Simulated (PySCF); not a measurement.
Gas-phase reaction: (CH₃)₃Si + CH₄ ⇌ (CH₃)₂SiH₂ + C₂H₅

Energies from PySCF, thermal terms from the rigid-rotor harmonic-oscillator model, ideal gas at 1 bar. S°(298 K) at PBE0/def2-TZVP differs from the NASA 1993 table for C₂H₅ (+9 J/mol/K); whether the harmonic model or the table's entry is off was not settled. † marks an energy on the PBE0/def2-TZVP geometry and frequencies; other levels use their own. 6-31G* has spherical d functions here. Open shells (unrestricted): (CH₃)₃Si (multiplicity 2), C₂H₅ (multiplicity 2); the rest are closed-shell singlets. B3LYP is the form with VWN-RPA correlation. (CH₃)₃Si: computed as isolated molecules; such fragments, hydroxides, amides, oligomers or adducts are transient or little studied in the gas. The harmonic model lacks anharmonicity and excited electronic states, which grow with temperature; levels with a mode under 35 cm⁻¹ are left out. Internal rotation in (CH₃)₃Si, (CH₃)₂SiH₂, C₂H₅ is treated as a harmonic vibration of one conformer, which makes the entropy rough.

ΔH° and ΔS° at 298 K: B3LYP/6-31G* 73 kJ, 28 J/K; BLYP/def2-TZVP† 74 kJ, 30 J/K; HF/def2-TZVP† 42 kJ, 30 J/K; M06-2X/def2-TZVP† 87 kJ, 30 J/K.

Problem. With the heat capacities included, give log10 K (1 bar) at 600, 800, 1400, 1600, 1800 K from B3LYP/6-31G*, BLYP/def2-TZVP†, HF/def2-TZVP†, M06-2X/def2-TZVP†.

Solution. 
```csv
T (K),B3LYP/6-31G*,BLYP/def2-TZVP†,HF/def2-TZVP†,M06-2X/def2-TZVP†
600,-4.8,-4.9,-2.1,-6.0
800,-3.2,-3.2,-1.2,-4.1
1400,-1.1,-1.1,0.1,-1.6
1600,-0.7,-0.7,0.3,-1.2
1800,-0.4,-0.4,0.5,-0.8
```
